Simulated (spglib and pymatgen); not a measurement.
MnO$_{2}$: a form to analyse

Space group P-3m1 (No. 164); a = b = 2.8566 Å, c = 4.6014 Å, α = β = 90.00°, γ = 120.00°

```
atom  site  symmetry       x       y       z
----  ----  --------  ------  ------  ------
Mn      1b      -3m.  0.0000  0.0000  0.5000
O       2d       3m.  0.6667  0.3333  0.2937
```

### Question
List the strongest reflections for neutron radiation (λ = 1.5401 Å).

### Answer
Simulated powder pattern, neutron, λ = 1.5401 Å (kinematic, ideal powder, no thermal factors, coherent scattering alone; the 30 strongest lines at most, above 1 %, up to 2θ = 90°):

```tsv
2θ (°)	d (Å)	I/Imax (%)	hkl
36.27	2.474	47	(1 0 -1 0)
39.11	2.301	28	(0002)
41.39	2.179	100	(1 0 -1 1)+(0 1 -1 1)
54.40	1.685	15	(0 1 -1 2)+(1 0 -1 2)
60.27	1.534	11	(0003)
65.25	1.428	12	(1 1 -2 0)
72.42	1.304	16	(1 0 -1 3)+(0 1 -1 3)
77.00	1.237	14	(2 0 -2 0)
78.78	1.213	57	(1 1 -2 2)
80.28	1.195	37	(0 2 -2 1)+(2 0 -2 1)
89.95	1.089	7.9	(2 0 -2 2)+(0 2 -2 2)
```

Structure: Materials Project mp-25223, relaxed with DFT. (spglib and pymatgen; tolerance 0.01 Å.)
